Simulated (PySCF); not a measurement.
Gas-phase reaction: 2 C2H5 + C4H2 → 2 C4H6 (butadiene)

Computed with PySCF and rigid-rotor harmonic-oscillator thermochemistry at 1 bar. 'Table' is the NASA 1993 thermochemical table (part measured, part estimated). After a fit of one offset per element over all species, the range-separated, M06-2X, PBE0/def2-QZVP and CCSD(T)/def2-TZVPP enthalpies, where run, lie to one side of the table for C4H2 (+23 kJ/mol): a fault of the table's entry, another state or a shared error of the levels is possible; this was not checked at source. † marks an energy on the PBE0/def2-TZVP geometry and frequencies; other levels use their own. CCSD(T) freezes the core. 6-31G* has spherical d functions here. Open shells (unrestricted): C2H5 (multiplicity 2); the rest are closed-shell singlets. CCSD(T) isn't extrapolated to the basis-set limit. The table's entry may be an old estimate for C2H5, C4H2 (not checked at source).

CCSD(T)/def2-TZVPP† gives ΔH°(298 K) = -473.8 kJ.

Task: What does HF/6-31G* give, and where does the table lie?

Result: HF/6-31G*: -358.1 kJ. Table: -467.3 kJ.
